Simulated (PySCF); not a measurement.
Gas-phase reaction: 2 trisilylamine → 2 NH3 + 3 Si + 3 SiH4

Computed with PySCF and rigid-rotor harmonic-oscillator thermochemistry at 1 bar. † marks an energy on the PBE0/def2-TZVP geometry and frequencies; other levels use their own. MP2 and CCSD(T) freeze the core. 6-31G* has spherical d functions here. Open shells (unrestricted): Si (multiplicity 3, electronic degeneracy 9); the rest are closed-shell singlets. Spin-orbit splitting is ignored; it lowers the true energy and changes the entropy of Si. B3LYP is the form with VWN-RPA correlation. MP2 isn't extrapolated to the basis-set limit; its ΔH°(298 K) is 1438.4 kJ in def2-SVP and 1538.1 kJ in def2-TZVPP. CCSD(T) isn't extrapolated to the basis-set limit. The harmonic model lacks anharmonicity and excited electronic states, which grow with temperature; levels with a mode under 35 cm⁻¹ are left out. Internal rotation in trisilylamine is treated as a harmonic vibration of one conformer, which makes the entropy rough.

ΔH° and ΔS° at 298 K: B3LYP/6-31G* 1393 kJ, 768 J/K; CCSD(T)/def2-SVP† 1371 kJ, 772 J/K; HF/6-31G* 1169 kJ, 791 J/K; M06-2X/def2-TZVP† 1580 kJ, 772 J/K; MP2/def2-TZVPP† 1538 kJ, 772 J/K; PBE/def2-SVP 1448 kJ, 752 J/K.

**Question.** With the heat capacities included, give log10 K (1 bar) at 600, 1000, 1200, 1400, 2000 K from B3LYP/6-31G*, CCSD(T)/def2-SVP†, HF/6-31G*, M06-2X/def2-TZVP†, MP2/def2-TZVPP†, PBE/def2-SVP.

**Answer.** 
| T (K) | B3LYP/6-31G* | CCSD(T)/def2-SVP† | HF/6-31G* | M06-2X/def2-TZVP† | MP2/def2-TZVPP† | PBE/def2-SVP |
|---|---|---|---|---|---|---|
| 600 | -81.4 | -79.2 | -60.6 | -97.4 | -93.8 | -87.0 |
| 1000 | -33.5 | -32.1 | -20.4 | -43.1 | -40.9 | -37.3 |
| 1200 | -21.8 | -20.6 | -10.6 | -29.7 | -27.8 | -25.1 |
| 1400 | -13.5 | -12.4 | -3.7 | -20.2 | -18.6 | -16.4 |
| 2000 | 1.2 | 2.0 | 8.5 | -3.5 | -2.4 | -1.2 |
